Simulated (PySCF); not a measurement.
```xyz
5

Zn     0.0200    -0.0233    -0.0096
N     -0.6262    -0.9198     1.4435
H     -1.6508    -0.8635     1.5114
H     -0.2735    -0.5321     2.3283
F      0.7153     0.6592    -1.4577
```

Charge 0, multiplicity 1.

Give the Mulliken and meta-Löwdin atomic charges from TPSSh-D3(BJ)/def2-TZVP // TPSS-D3(BJ)/def2-SVP in PySCF 2.14.0.


| atom | Mulliken (e) | meta-Löwdin (e) |
|---|---|---|
| Zn1 | 0.64 | 1.25 |
| N2 | -0.65 | -0.95 |
| H3 | 0.25 | 0.22 |
| H4 | 0.25 | 0.22 |
| F5 | -0.48 | -0.74 |
